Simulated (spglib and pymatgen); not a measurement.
Simulated powder pattern, Cu Kα1, λ = 1.54056 Å (kinematic, ideal powder, no thermal factors, no anomalous dispersion; the 14 strongest lines at most, above 1 %, up to 2θ = 90°):

```json
[
 {"2θ (°)": "20.67", "I/Imax (%)": "16"},
 {"2θ (°)": "28.24", "I/Imax (%)": "22"},
 {"2θ (°)": "33.88", "I/Imax (%)": "56"},
 {"2θ (°)": "34.99", "I/Imax (%)": "13"},
 {"2θ (°)": "36.49", "I/Imax (%)": "88"},
 {"2θ (°)": "37.87", "I/Imax (%)": "100"},
 {"2θ (°)": "44.67", "I/Imax (%)": "18"},
 {"2θ (°)": "45.77", "I/Imax (%)": "13"},
 {"2θ (°)": "60.71", "I/Imax (%)": "12"},
 {"2θ (°)": "62.34", "I/Imax (%)": "17"},
 {"2θ (°)": "63.27", "I/Imax (%)": "22"},
 {"2θ (°)": "63.46", "I/Imax (%)": "19"},
 {"2θ (°)": "65.11", "I/Imax (%)": "15"},
 {"2θ (°)": "75.46", "I/Imax (%)": "22"}
]
```

**Question.** Which structure gives this pattern?
A. Tm(GeRu)2, I4/mmm (No. 139), a = b = 4.2256 Å, c = 9.7255 Å, α = β = γ = 90.00°
B. GdB2Ru3, P6/mmm (No. 191), a = b = 5.4988 Å, c = 3.0244 Å, α = β = 90.00°, γ = 120.00°
C. Tm3Ge3Ru2, Cmcm (No. 63), a = 4.2145 Å, b = 10.6552 Å, c = 13.7291 Å, α = β = γ = 90.00°
D. TmB2Ru, Pnma (No. 62), a = 5.8579 Å, b = 5.2866 Å, c = 6.3144 Å, α = β = γ = 90.00°

**Answer.** D, TmB2Ru, Pnma (No. 62), a = 5.8579 Å, b = 5.2866 Å, c = 6.3144 Å, α = β = γ = 90.00°

Other candidates: GdB2Ru3, DFT-relaxed, Materials Project mp-22335; Tm3Ge3Ru2, DFT-relaxed, Materials Project mp-1105861; Tm(GeRu)2, DFT-relaxed, Materials Project mp-570907.

Coordinates from mp-1188615 of the Materials Project (computed, not measured). By spglib and pymatgen, symprec 0.01 Å.
